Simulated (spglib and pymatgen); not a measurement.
A powder of Ti₅Ga₄ is hexagonal.

Simulated powder pattern, Cu Kα, λ = 1.54184 Å (kinematic, ideal powder, no thermal factors, no anomalous dispersion; the 18 strongest lines at most, above 1 %, up to 2θ = 90°):

| 2θ (°) | I/Imax (%) |
|---|---|
| 26.27 | 6.5 |
| 28.11 | 9.1 |
| 33.06 | 10 |
| 38.85 | 45 |
| 39.86 | 89 |
| 40.48 | 100 |
| 51.40 | 18 |
| 58.11 | 24 |
| 62.04 | 5.6 |
| 62.93 | 9.9 |
| 69.35 | 7.7 |
| 72.38 | 5.6 |
| 72.53 | 6.1 |
| 72.79 | 17 |
| 76.32 | 11 |
| 80.85 | 6.6 |
| 83.10 | 18 |
| 83.39 | 4.0 |

Q: What lattice and cell parameters give these lines?

A: Centring P, a = b = 7.834 Å, c = 5.420 Å, α = β = 90.00°, γ = 120.00°. Lines: 26.27° (2 0 -2 0), 28.11° (1 1 -2 1), 33.06° (0002), 38.85° (2 1 -3 1), 39.86° (3 0 -3 0), 40.48° (1 1 -2 2), 51.40° (3 1 -4 1), 58.11° (2 2 -4 2), 62.04° (3 2 -5 1), 62.93° (2 1 -3 3), 69.35° (0004), 72.38° (3 3 -6 0), 72.53° (3 1 -4 3), 72.79° (4 1 -5 2), 76.32° (4 2 -6 1), 80.85° (5 1 -6 1), 83.10° (3 0 -3 4), 83.39° (4 2 -6 2). The structure behind the pattern has space group P6₃/mcm (No. 193); the lines alone need not fix it.

Coordinates from mp-30675 of the Materials Project (computed, not measured). Analysis: spglib and pymatgen, 0.01 Å.
